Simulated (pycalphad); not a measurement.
An equivalent pycalphad script:

```python
from pycalphad import Database, equilibrium, calculate, variables as v
import numpy as np
db = Database('COST507.tdb')
comps = ['CR', 'MG', 'VA']
phases = ['BCC_A2', 'HCP_A3', 'LIQUID']
eq = equilibrium(db, comps, phases, {v.X('MG'): 0.0036, v.T: np.arange(1650, 349, -50), v.P: 101325, v.N: 1}, output=['HM', 'SM'])
```

Computed with pycalphad from the COST 507 light-alloy database (1999), at 1 atm. No gas phase is included, though pure Mg would boil below 1650 K. The database dates from 1999; later assessments differ in places, in temperatures and in the compounds included. Amounts are mole fractions of atoms. Diffusion is slow at the low end, where real alloys seldom reach equilibrium.

Results at three of the temperatures:

```
T = 1600.00 K, P = 101325 Pa, N = 1 mol of atoms
G = -75717 J/mol, H = 41650 J/mol, S = 73.35 J/(mol K)  (SER reference)
chemical potentials (J/mol): Cr -75637, Mg -97934
phase             fraction      x(Cr)      x(Mg)
BCC_A2              0.9964     1.0000   4.19e-05
LIQUID              0.0036     0.0013     0.9987
```

```
T = 1550.00 K, P = 101325 Pa, N = 1 mol of atoms
G = -72083 J/mol, H = 39511 J/mol, S = 72.00 J/(mol K)  (SER reference)
chemical potentials (J/mol): Cr -72006, Mg -93352
phase             fraction      x(Cr)      x(Mg)
BCC_A2              0.9964     1.0000   4.25e-05
LIQUID              0.0036     0.0010     0.9990
```

```
T = 1400.00 K, P = 101325 Pa, N = 1 mol of atoms
G = -61592 J/mol, H = 33440 J/mol, S = 67.88 J/(mol K)  (SER reference)
chemical potentials (J/mol): Cr -61525, Mg -79948
phase             fraction      x(Cr)      x(Mg)
BCC_A2              0.9964     1.0000   4.46e-05
LIQUID              0.0036   0.000426     0.9996
```

Changes of the phase set, refined by bisection:

```tsv
T (K)	phases above	phases below
923.0	bcc + liquid	bcc + hcp
```

BCC_A2 is bcc.
